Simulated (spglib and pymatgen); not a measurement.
This cell was written in a non-standard basis with a shifted origin.

```yaml
crystal:
  lattice:
    - [-3.66104, -3.66104, -7.32207]
    - [0.00000, -3.66104, -3.66104]
    - [0.00000, 0.00000, 7.32207]
  atoms:
    - { symbol: Br, position: [0.65868, 0.25648, 0.17364] }
    - { symbol: Cs, position: [0.65868, 0.25648, 0.67364] }
```

**Question.** Reduce this cell to its standard setting and name the space group.

**Answer.** Cubic, point group m-3m, Pearson symbol cF8, rock salt structure; the primitive cell holds 2 atoms. Sites, in one of the equivalent choices of origin:

Space group Fm-3m (No. 225); a = 7.322 Å, b = 7.322 Å, c = 7.322 Å, α = 90.00°, β = 90.00°, γ = 90.00°

| atom | site | symmetry | x | y | z |
|---|---|---|---|---|---|
| Cs | 4a | m-3m | 0.0000 | 0.0000 | 0.0000 |
| Br | 4b | m-3m | 0.5000 | 0.5000 | 0.5000 |

Structure: Materials Project mp-571222, relaxed with DFT. By spglib and pymatgen, symprec 0.01 Å.
